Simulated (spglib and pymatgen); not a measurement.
YbAlB$_{4}$: one structure

Consider the following.

```
CELL_PARAMETERS angstrom
      3.69210    -4.72330     0.00000
      3.69210     4.72330     0.00000
      0.00000     0.00000     3.47221
ATOMIC_POSITIONS crystal
  Yb 0.30067 0.69933 0.00000
  Yb 0.69933 0.30067 0.00000
  Al 0.18319 0.18319 0.00000
  Al 0.81681 0.81681 0.00000
  B  0.38111 0.06331 0.50000
  B  0.61889 0.93669 0.50000
  B  0.06331 0.38111 0.50000
  B  0.93669 0.61889 0.50000
  B  0.62154 0.62154 0.50000
  B  0.37846 0.37846 0.50000
  B  0.09192 0.90808 0.50000
  B  0.90808 0.09192 0.50000
```

What is the symmetry of this crystal? Give space group, standard cell and sites.

Orthorhombic, point group mmm, Pearson symbol oS24; the primitive cell holds 12 atoms. Sites, in one of the equivalent choices of origin:

Space group Cmmm (No. 65); a = 7.384 Å, b = 9.447 Å, c = 3.472 Å, α = 90.00°, β = 90.00°, γ = 90.00°

```tsv
atom	site	symmetry	x	y	z
Yb	4i	m2m	0.0000	0.3007	0.0000
Al	4g	2mm	0.1832	0.0000	0.0000
B	8q	..m	0.2222	0.1589	0.5000
B	4h	2mm	0.1215	0.5000	0.5000
B	4j	m2m	0.5000	0.4081	0.5000
```

Structure: Materials Project mp-1095659, relaxed with DFT. By spglib and pymatgen, symprec 0.01 Å.
